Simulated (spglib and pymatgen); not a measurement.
GdFeC₂: one structure

An unreduced description of a crystal follows.

```
GdFeC2
1.0
    0.00000    -4.55245     0.00000
    0.00000    -2.27623    -2.99267
    3.69569     0.00000     5.98534
C Fe Gd
2 1 1
Direct
  0.03813   0.95716   0.67556
  0.34633   0.95716   0.67556
  0.88260   0.57642   0.67556
  0.98562   0.37038   0.17556
```

Q: Find the space group, the conventional cell and the occupied Wyckoff positions.

A: Orthorhombic, point group mm2, Pearson symbol oS8; the primitive cell holds 4 atoms. Sites, in one of the equivalent choices of origin:

Space group Amm2 (No. 38); a = 3.696 Å, b = 4.552 Å, c = 5.985 Å, α = 90.00°, β = 90.00°, γ = 90.00°

```tsv
atom	site	symmetry	x	y	z
Gd	2a	mm2	0.0000	0.0000	0.9937
Fe	2b	mm2	0.5000	0.5000	0.8907
C	4e	m..	0.5000	0.3459	0.2003
```

The structure is the DFT-relaxed one (GGA, GGA+U or r2SCAN) of Materials Project entry mp-1018176. By spglib and pymatgen, symprec 0.01 Å.
